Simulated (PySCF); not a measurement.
Gas-phase reaction: GaHCl2 → GaCl2 + H

Computed with PySCF and rigid-rotor harmonic-oscillator thermochemistry at 1 bar. † marks an energy on the PBE0/def2-TZVP geometry and frequencies. MP2 freezes the core. Open shells (unrestricted): GaCl2 (multiplicity 2), H (multiplicity 2); the rest are closed-shell singlets. B3LYP is the form with VWN-RPA correlation. Ga: all electrons, no relativistic terms. GaHCl2, GaCl2: computed as isolated molecules; such fragments, hydroxides, amides, oligomers or adducts are transient or little studied in the gas. MP2 isn't extrapolated to the basis-set limit; its ΔH°(298 K) is 312.6 kJ in def2-SVP and 321.8 kJ in def2-TZVPP. The harmonic model lacks anharmonicity and excited electronic states, which grow with temperature; levels with a mode under 35 cm⁻¹ are left out. Soft modes under 120 cm⁻¹ make the harmonic entropy rough for GaCl2.

| level | ΔE electronic, kJ | ΔH°(298 K), kJ | ΔS°(298 K), J/K | ΔG°(800 K), kJ |
|---|---|---|---|---|
| B3LYP/def2-TZVP† | 328 | 314 | 117 | 218 |
| BLYP/def2-TZVP† | 315 | 302 | 117 | 206 |
| M06-2X/def2-TZVP† | 327 | 313 | 117 | 217 |
| MP2/def2-SVP† | 326 | 313 | 117 | 217 |
| MP2/def2-TZVPP† | 336 | 322 | 117 | 226 |
| LDA/def2-TZVP† | 359 | 345 | 117 | 249 |
| ωB97M-V/def2-TZVP† | 340 | 326 | 117 | 230 |
ΔH° is lowest at BLYP/def2-TZVP† and highest at LDA/def2-TZVP†. No reference value is set beside these.
